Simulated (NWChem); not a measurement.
```csv
,SMILES,formula,geometry optimised at
A,F[Si](Cl)(Cl)Cl,SiCl3F,PBE-D3(BJ)/def2-SVP
B,[Ta](=[S])([F])([F])[OH],TaHSOF2,PBE0/def2-SVP
C,C(#C)B,C2H3B,PBE0/def2-SVP
D,C=C(Cl)[SiH](F)F,C2H3ClF2Si,PBE0/def2-SVP
```

Q: Rank by dipole moment, lowest first, as NWChem gives it at LDA (Slater exchange, PW92)/def2-SVP; def2 core potentials past Kr. Flexible species stand in one conformer each, which need not be the lowest.

A: A (0.60 D), C (1.15 D), D (1.54 D), B (2.85 D)
